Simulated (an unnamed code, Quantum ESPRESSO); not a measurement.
# C2 chain between two Mg chains: ballistic transmission, part 3 of 4

Aim: the zero-bias transmission with pwcond for this junction: C2 chain between two Mg chains.

Quantum ESPRESSO 7.5; plane-wave DFT, PBE, GBRV ultrasoft pseudopotentials; cross-check by the unnamed code with PAW datasets.

So far. Step 2 (SCF with pw.x): The run needed 24 iterations to bring the estimated error under 1e-07 Ry; the largest force on any atom, held or free, is 1.26 eV/Å. Step 3 (Transmission with pwcond.x): At no point does T exceed the number of channels.

### 4. Transmission with pwcond.x, with nz1 = 11

Level of this step: transmission by pwcond, lead and junction from one cell; plane-wave DFT, PBE, GBRV ultrasoft pseudopotentials (Quantum ESPRESSO).

How much does a setting matter? One run is repeated with a change.

File cond.w.in:

```
&inputcond
  outdir = './out'
  prefixt = 'scf'
  tran_file = 'cond.w.dat'
  bdl = 0.8000000000
  bds = 4.3049066667
  ikind = 1
  ewind = 4.0
  epsproj = 1e-05
  nz1 = 11
  energy0 = 2.0
  denergy = -0.1
/
1
  0.00000000 0.00000000 1.00000000
41
```

On the command line:

```
> OMP_NUM_THREADS=1 mpirun -n 2 pwcond.x -in cond.w.in > cond.w.out
```

Output:

```text
[banner, memory and clock lines left out]
Program PWCOND v.7.5 starts
[citation notice left out]

[...]
./out/scf.save/

[...]
negative rho (up, down):  7.263E-06 0.000E+00
     Reading collected, re-writing distributed wavefunctions

===== INPUT FILE containing all the regions =====

     GEOMETRY:

     lattice parameter (alat)  =      14.1729  a.u.
     the volume                =   12255.8696 (a.u.)^3
     the cross section         =     200.8724 (a.u.)^2
     l of the unit cell        =       4.3049 (alat)
     number of atoms/cell      =           12
     number of atomic types    =            2

     crystal axes: (cart. coord. in units of alat)
               a(1) = (  1.0000  0.0000  0.0000 )
               a(2) = (  0.0000  1.0000  0.0000 )
               a(3) = (  0.0000  0.0000  4.3049 )

   Cartesian axes

     site n.     atom                  positions (alat units)
          1        Mg     tau(  1)=(  0.5000  0.5000  4.3049  )
          2        Mg     tau(  2)=(  0.5000  0.5000  0.4000  )
          3        Mg     tau(  3)=(  0.5000  0.5000  0.8000  )
          4        Mg     tau(  4)=(  0.5000  0.5000  1.2000  )
          5        Mg     tau(  5)=(  0.5000  0.5000  1.6000  )
          6        C      tau(  6)=(  0.5000  0.5000  1.8705  )
          7        C      tau(  7)=(  0.5000  0.5000  2.0345  )
          8        Mg     tau(  8)=(  0.5000  0.5000  2.3049  )
          9        Mg     tau(  9)=(  0.5000  0.5000  2.7049  )
         10        Mg     tau( 10)=(  0.5000  0.5000  3.1049  )
         11        Mg     tau( 11)=(  0.5000  0.5000  3.5049  )
         12        Mg     tau( 12)=(  0.5000  0.5000  3.9049  )

     nr1s                      =           54
     nr2s                      =           54
     nr3s                      =          240
     nr1sx                     =           54
     nr2sx                     =           54
     nr3sx                     =          240
     nr1                       =           60
     nr2                       =           60
     nr3                       =          256
     nr1x                      =           60
     nr2x                      =           60
     nr3x                      =          256

 _______________________________
  Radii of nonlocal spheres:

     type       ibeta     ang. mom.          radius (alat units)
       Mg         1         0                    0.1069
       Mg         2         0                    0.1069
       Mg         3         0                    0.1069
       Mg         4         1                    0.1069
       Mg         5         1                    0.1069
       Mg         6         2                    0.1069
       Mg         7         2                    0.1069
       C          1         0                    0.0930
       C          2         0                    0.0930
       C          3         1                    0.0930
       C          4         1                    0.0930
----- General information -----

--- T calc. with identical leads (ikind=1) ---

     nrx                       =           54
     nry                       =           54
     nz1                       =           11

     energy0               =         2.0E+00
     denergy               =        -1.0E-01
     nenergy               =         41
     ecut2d                =         3.4E+01
     ewind                 =         4.0E+00
     epsproj               =         1.0E-05

     number of k_|| points=    1
                       cryst. coord.
        k(    1) = (   0.0000000   0.0000000), wk =   1.0000000
----- Information about left/right lead -----

     nocros                   =           19
     noins                    =           19
     norb                     =           57
     norbf                    =          187
     nrz                      =           45

      iorb      type   ibeta   ang. mom.   m       position (alat)
        1        1       1        0        1   taunew(   1)=(  0.5000  0.5000  0.0000)
        2        1       2        0        1   taunew(   2)=(  0.5000  0.5000  0.0000)
[...]
57        1       7        2        5   taunew(  57)=(  0.5000  0.5000  0.8000)
    k slab    z(k)  z(k+1)     crossing(iorb=1,norb)
    1   0.0000 0.0178 0.0178   111111111111111111100000000000000000000000000000000000000
    2   0.0178 0.0356 0.0178   111111111111111111100000000000000000000000000000000000000
[...]
45   0.7822 0.8000 0.0178   000000000000000000000000000000000000001111111111111111111
----- Information about scattering region -----

     noins                    =          149
     norb                     =          187
     norbf                    =          187
     nrz                      =          195

      iorb      type   ibeta   ang. mom.   m       position (alat)
        1        1       1        0        1   taunew(   1)=(  0.5000  0.5000 -0.0000)
        2        1       2        0        1   taunew(   2)=(  0.5000  0.5000 -0.0000)
[...]
187        1       7        2        5   taunew( 187)=(  0.5000  0.5000  3.5049)
 ngper, shell number =          545          70
 ngper, n2d =          545         166
---  E-Ef =    2.0000000  k =    0.0000000   0.0000000
---  ie =          1  ik =          1
 Nchannels of the left tip =            4
 Right moving states:
   k1(2pi/a)   k2(2pi/a)   E-Ef (eV)
   0.2046398  -0.0000037   2.0000000
   0.3177498  -0.0000015   2.0000000
  -0.3310755  -0.0000000   2.0000000
  -0.3310755  -0.0000000   2.0000000
 Left moving states:
   k1(2pi/a)   k2(2pi/a)   E-Ef (eV)
  -0.2046398  -0.0000037   2.0000000
  -0.3177498  -0.0000015   2.0000000
   0.3310740  -0.0000000   2.0000000
   0.3310740  -0.0000000   2.0000000

 to transmit
 Band j to band i transmissions and reflections:
    j         i     |T_ij|^2    |R_ij|^2

    1 -->     1     0.00491     0.88070
    1 -->     2     0.01302     0.10137
    1 -->     3     0.00000     0.00000
    1 -->     4     0.00000     0.00000
   Total T_j, R_j =    0.01793  0.98207

    2 -->     1     0.01266     0.10137
    2 -->     2     0.01022     0.87575
    2 -->     3     0.00000     0.00000
    2 -->     4     0.00000     0.00000
   Total T_j, R_j =    0.02288  0.97712

    3 -->     1     0.00000     0.00000
    3 -->     2     0.00000     0.00000
    3 -->     3     0.34691     0.00125
    3 -->     4     0.00000     0.65184
   Total T_j, R_j =    0.34691  0.65309

    4 -->     1     0.00000     0.00000
    4 -->     2     0.00000     0.00000
    4 -->     3     0.00000     0.65184
    4 -->     4     0.34691     0.00125
   Total T_j, R_j =    0.34691  0.65309

E-Ef(ev), T(x2 spins) =    2.0000000   1.4692733
---  E-Ef =    1.9000000  k =    0.0000000   0.0000000
---  ie =          2  ik =          1
 Nchannels of the left tip =            4
 Right moving states:
   k1(2pi/a)   k2(2pi/a)   E-Ef (eV)
   0.1930812  -0.0000037   1.9000000
   0.2763371  -0.0000015   1.9000000
  -0.3501709  -0.0000000   1.9000000
  -0.3501709  -0.0000000   1.9000000
 Left moving states:
   k1(2pi/a)   k2(2pi/a)   E-Ef (eV)
  -0.1930813  -0.0000037   1.9000000
  -0.2763371  -0.0000015   1.9000000
   0.3501709  -0.0000000   1.9000000
   0.3501709  -0.0000000   1.9000000

 to transmit
 Band j to band i transmissions and reflections:
    j         i     |T_ij|^2    |R_ij|^2

    1 -->     1     0.00766     0.92070
    1 -->     2     0.00700     0.06463
    1 -->     3     0.00000     0.00000
    1 -->     4     0.00000     0.00000
   Total T_j, R_j =    0.01466  0.98534

    2 -->     1     0.00667     0.06463
    2 -->     2     0.00404     0.92465
    2 -->     3     0.00000     0.00000
    2 -->     4     0.00000     0.00000
   Total T_j, R_j =    0.01072  0.98928

    3 -->     1     0.00000     0.00000
    3 -->     2     0.00000     0.00000
    3 -->     3     0.29885     0.00009
    3 -->     4     0.00000     0.70106
   Total T_j, R_j =    0.29885  0.70115

    4 -->     1     0.00000     0.00000
    4 -->     2     0.00000     0.00000
    4 -->     3     0.00000     0.70106
    4 -->     4     0.29885     0.00009
   Total T_j, R_j =    0.29885  0.70115

E-Ef(ev), T(x2 spins) =    1.9000000   1.2461422
---  E-Ef =    1.8000000  k =    0.0000000   0.0000000
---  ie =          3  ik =          1
 Nchannels of the left tip =            4
 Right moving states:
   k1(2pi/a)   k2(2pi/a)   E-Ef (eV)
   0.1814710  -0.0000037   1.8000000
   0.2277236  -0.0000015   1.8000000
  -0.3698362  -0.0000000   1.8000000
  -0.3698362  -0.0000000   1.8000000
 Left moving states:
   k1(2pi/a)   k2(2pi/a)   E-Ef (eV)
  -0.1814711  -0.0000037   1.8000000
  -0.2277236  -0.0000015   1.8000000
   0.3698378  -0.0000000   1.8000000
   0.3698378  -0.0000000   1.8000000

 to transmit
 Band j to band i transmissions and reflections:
    j         i     |T_ij|^2    |R_ij|^2

    1 -->     1     0.01168     0.94894
    1 -->     2     0.00312     0.03626
    1 -->     3     0.00000     0.00000
    1 -->     4     0.00000     0.00000
   Total T_j, R_j =    0.01480  0.98520

    2 -->     1     0.00327     0.03625
    2 -->     2     0.00125     0.95923
    2 -->     3     0.00000     0.00000
    2 -->     4     0.00000     0.00000
   Total T_j, R_j =    0.00452  0.99548

    3 -->     1     0.00000     0.00000
    3 -->     2     0.00000     0.00000
    3 -->     3     0.25390     0.74574
    3 -->     4     0.00000     0.00036
   Total T_j, R_j =    0.25390  0.74610

    4 -->     1     0.00000     0.00000
    4 -->     2     0.00000     0.00000
    4 -->     3     0.00000     0.00036
    4 -->     4     0.25390     0.74574
   Total T_j, R_j =    0.25390  0.74610

E-Ef(ev), T(x2 spins) =    1.8000000   1.0542421
[... further energies and points left out ...]
---  E-Ef =   -1.8000000  k =    0.0000000   0.0000000
---  ie =         39  ik =          1
 Nchannels of the left tip =            1
 Right moving states:
   k1(2pi/a)   k2(2pi/a)   E-Ef (eV)
  -0.2889898  -0.0000050  -1.8000000
 Left moving states:
   k1(2pi/a)   k2(2pi/a)   E-Ef (eV)
   0.2889898  -0.0000050  -1.8000000

 to transmit
 Band j to band i transmissions and reflections:
    j         i     |T_ij|^2    |R_ij|^2

    1 -->     1     0.06714     0.93286
   Total T_j, R_j =    0.06714  0.93286

E-Ef(ev), T(x2 spins) =   -1.8000000   0.1342717
---  E-Ef =   -1.9000000  k =    0.0000000   0.0000000
---  ie =         40  ik =          1
 Nchannels of the left tip =            1
 Right moving states:
   k1(2pi/a)   k2(2pi/a)   E-Ef (eV)
  -0.3067042  -0.0000051  -1.9000000
 Left moving states:
   k1(2pi/a)   k2(2pi/a)   E-Ef (eV)
   0.3067042  -0.0000051  -1.9000000

 to transmit
 Band j to band i transmissions and reflections:
    j         i     |T_ij|^2    |R_ij|^2

    1 -->     1     0.06974     0.93026
   Total T_j, R_j =    0.06974  0.93026

E-Ef(ev), T(x2 spins) =   -1.9000000   0.1394701
---  E-Ef =   -2.0000000  k =    0.0000000   0.0000000
---  ie =         41  ik =          1
 Nchannels of the left tip =            1
 Right moving states:
   k1(2pi/a)   k2(2pi/a)   E-Ef (eV)
  -0.3248285  -0.0000051  -2.0000000
 Left moving states:
   k1(2pi/a)   k2(2pi/a)   E-Ef (eV)
   0.3248285  -0.0000051  -2.0000000

 to transmit
 Band j to band i transmissions and reflections:
    j         i     |T_ij|^2    |R_ij|^2

    1 -->     1     0.07241     0.92759
   Total T_j, R_j =    0.07241  0.92759

E-Ef(ev), T(x2 spins) =   -2.0000000   0.1448138
   T_tot     2.00000      0.14693E+01
   T_tot     1.90000      0.12461E+01
   T_tot     1.80000      0.10542E+01
   T_tot     1.70000      0.88755E+00
   T_tot     1.60000      0.74220E+00
   T_tot     1.50000      0.62000E+00
   T_tot     1.40000      0.51896E+00
   T_tot     1.30000      0.44330E+00
   T_tot     1.20000      0.24083E+00
   T_tot     1.10000      0.26812E+00
   T_tot     1.00000      0.21480E+00
   T_tot     0.90000      0.16318E+00
   T_tot     0.80000      0.11804E+00
   T_tot     0.70000      0.76639E-01
   T_tot     0.60000      0.24494E-01
   T_tot     0.50000      0.10844E-01
   T_tot     0.40000      0.40355E-02
   T_tot     0.30000      0.10360E-02
   T_tot     0.20000      0.00000E+00
   T_tot     0.10000      0.00000E+00
   T_tot    -0.00000      0.00000E+00
   T_tot    -0.10000      0.00000E+00
   T_tot    -0.20000      0.17365E-01
   T_tot    -0.30000      0.43175E-01
   T_tot    -0.40000      0.59345E-01
   T_tot    -0.50000      0.70585E-01
   T_tot    -0.60000      0.79024E-01
   T_tot    -0.70000      0.85745E-01
   T_tot    -0.80000      0.91349E-01
   T_tot    -0.90000      0.96201E-01
   T_tot    -1.00000      0.10054E+00
   T_tot    -1.10000      0.10455E+00
   T_tot    -1.20000      0.10839E+00
   T_tot    -1.30000      0.11219E+00
   T_tot    -1.40000      0.11609E+00
   T_tot    -1.50000      0.12020E+00
   T_tot    -1.60000      0.12459E+00
   T_tot    -1.70000      0.12929E+00
   T_tot    -1.80000      0.13427E+00
   T_tot    -1.90000      0.13947E+00
   T_tot    -2.00000      0.14481E+00

[...]
```

Beside the run it was changed from:

```csv
quantity,this run,unchanged run,difference
"transmission at the Fermi level, one spin",0,0,0
"lead channels at the Fermi level, one spin",0,0,0
```

Over all energies T moves by up to 1.4e-4, at 1.2 eV.

(Continued in part 4 of 4.)

[Logs are printed without paths, hosts, clocks, repeated set-up lines and the standing remarks that a program may print on its own settings, such as how far it seeks lower states.]

[Hosts, paths, dates, database ids (printed as entryN), source tags and the programs' standing remarks are cut or masked in the printed files.]

[Maps of the electrostatic potential energy from the unnamed code leave out the sawtooth potential of an applied field or a dipole correction, so their vacuum need not be flat; planar profiles and work functions include it.]
